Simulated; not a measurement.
C4H9O2, SMILES CO[CH]C(C)O, multiplicity 2.

The structure is a stationary point at PBE0-D3(BJ)/def2-SVP. The isomer is the one that the SMILES or the coordinates give; other isomers of the formula were not compared. Other conformers were not sampled.

Two levels are set side by side: PBE/def2-SVPD and ωB97X-V/def2-SVPD. Energy differences of separate SCF runs at the same geometry; the states with an electron removed or added have multiplicity 1 and 1. Differences are taken from unrounded values.

| quantity | ωB97X-V | PBE | PBE minus ωB97X-V |
|---|---|---|---|
| vertical ionisation energy (eV) | 7.35 | 7.22 | -0.12 |

Here PBE gives about what the other level gives.
